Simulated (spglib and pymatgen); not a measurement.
HfTaV4: cubic, a = 7.2163 Å, b = 7.2163 Å, c = 7.2163 Å, α = 90.00°, β = 90.00°, γ = 90.00°.

Compute d for (320) and (-1 1 3) and their interplanar angle.

d(320) = 2.001 Å, d(-1 1 3) = 2.176 Å, angle between normals 94.8°; both lie in the zone [6 -9 5].

Compute d for (3 -2 2) and (-1 1 3) and their interplanar angle.

d(3 -2 2) = 1.750 Å, d(-1 1 3) = 2.176 Å, angle between normals 85.8°; both lie in the zone [-8 -11 1].

Give the spacings of the planes (1 3 -2) and (2 -1 -1) and the angle between them.

d(1 3 -2) = 1.929 Å, d(2 -1 -1) = 2.946 Å, angle between normals 83.7°; both lie in the zone [-5 -3 -7].

Coordinates from mp-1224275 of the Materials Project (computed, not measured). Worked out with spglib and pymatgen to 0.01 Å.
